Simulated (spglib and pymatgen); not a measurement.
Simulated powder pattern, Co Kα, λ = 1.79026 Å (kinematic, ideal powder, no thermal factors, no anomalous dispersion; the 14 strongest lines at most, above 1 %, up to 2θ = 90°):

```tsv
2θ (°)	I/Imax (%)
23.84	12
27.15	21
36.44	100
37.32	29
38.83	55
38.91	28
44.76	17
47.26	26
49.38	19
56.74	19
61.71	14
62.82	14
74.52	15
75.51	22
```

Question: Pick the candidate that matches the pattern.
(A) Tl2Sn2S3, C2/c (No. 15), a = 14.4157 Å, b = 8.1223 Å, c = 7.1121 Å, α = γ = 90.00°, β = 106.22°
(B) TlAgS, Pnma (No. 62), a = 8.6671 Å, b = 4.4663 Å, c = 7.3279 Å, α = β = γ = 90.00°
(C) TlBiS2, R-3m, hexagonal axes (No. 166), a = b = 4.1230 Å, c = 22.2220 Å, α = β = 90.00°, γ = 120.00°
(D) CrAgS2, R3m, hexagonal axes (No. 160), a = b = 3.5297 Å, c = 20.3490 Å, α = β = 90.00°, γ = 120.00°

Answer: B, TlAgS, Pnma (No. 62), a = 8.6671 Å, b = 4.4663 Å, c = 7.3279 Å, α = β = γ = 90.00°

Other candidates: TlBiS2, DFT-relaxed, Materials Project mp-554310; Tl2Sn2S3, DFT-relaxed, Materials Project mp-28011; CrAgS2, DFT-relaxed, Materials Project mp-4182.

Coordinates from mp-1095594 of the Materials Project (computed, not measured). Analysis: spglib and pymatgen, 0.01 Å.
